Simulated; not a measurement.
Isomers of C5H12, B3LYP-D3(BJ)/def2-TZVP minima from an xTB search, which can miss the lowest.
Isomer 1, SMILES CC(C)(C)C (charge 0, multiplicity 1):
```xyz
17

C      1.3098    -0.0356    -0.7964
C      0.0000     0.0000     0.0000
C      0.1059    -0.9479     1.2006
C     -1.1583    -0.4441    -0.9012
C     -0.2574     1.4275     0.4970
H      2.1539     0.2754    -0.1765
H      1.2624     0.6336    -1.6587
H      1.5173    -1.0430    -1.1646
H      0.9246    -0.6534     1.8613
H     -0.8163    -0.9428     1.7863
H      0.2906    -1.9741     0.8745
H     -1.0014    -1.4609    -1.2686
H     -1.2554     0.2144    -1.7675
H     -2.1062    -0.4261    -0.3583
H      0.5554     1.7706     1.1414
H     -0.3392     2.1250    -0.3399
H     -1.1857     1.4814     1.0705
```
Isomer 2, SMILES CCC(C)C (charge 0, multiplicity 1):
```csv
atom,x (Å),y (Å),z (Å)
C,2.0208,0.5179,0.1959
C,0.8565,-0.2848,-0.3790
C,-0.4092,-0.2915,0.4877
C,-1.0042,1.1073,0.6561
C,-1.4495,-1.2510,-0.0909
H,2.9105,0.4189,-0.4287
H,1.7874,1.5813,0.2655
H,2.2792,0.1686,1.1989
H,1.1781,-1.3201,-0.5289
H,0.5996,0.1000,-1.3727
H,-0.1262,-0.6599,1.4818
H,-0.3082,1.7934,1.1398
H,-1.2707,1.5308,-0.3168
H,-1.9113,1.0747,1.2631
H,-1.7630,-0.9256,-1.0869
H,-1.0492,-2.2630,-0.1825
H,-2.3408,-1.2969,0.5384
```

Frozen-core correlation. MP2 and its Hartree–Fock in cc-pVTZ are density fitted.

Run with an electronic-structure code (Gaussian basis) for Hartree–Fock, density functionals and correlated methods.

The energy of isomer 2 above isomer 1 is E(isomer 2) − E(isomer 1). Total energies (hartree):

| level | isomer 2 | isomer 1 |
|---|---|---|
| HF/cc-pVDZ | -196.3459803 | -196.3477815 |
| MP2/cc-pVDZ | -197.0804745 | -197.0860080 |
| HF/cc-pVTZ | -196.4016686 | -196.4035320 |
| MP2/cc-pVTZ | -197.2975840 | -197.3030826 |
| CCSD(T)/cc-pVDZ | -197.1783159 | -197.1830683 |

Problem. Work out the energy of isomer 2 above isomer 1 at the basis-set limit: extrapolate the MP2 correlation part as X⁻³, take Hartree–Fock from the larger set, and add the CCSD(T) − MP2 difference of cc-pVDZ.

Solution. 
1. Differences (1 hartree = 627.509 kcal/mol): HF/cc-pVDZ 1.130; MP2/cc-pVDZ 3.472; HF/cc-pVTZ 1.169; MP2/cc-pVTZ 3.450; CCSD(T)/cc-pVDZ 2.982.
2. Correlation parts, MP2 less HF: 2.342 in cc-pVDZ (X = 2), 2.281 in cc-pVTZ (X = 3).
3. Limit (3³·(2.281) − 2³·(2.342))/(3³ − 2³) = 2.255; with HF/cc-pVTZ it gives 3.425.
4. CCSD(T) less MP2 in cc-pVDZ: -0.490.
Result: 2.93 kcal/mol, against 3.47 at MP2/cc-pVDZ. It is an estimate of this method's limit, not of the exact value.

The program is an electronic-structure code.
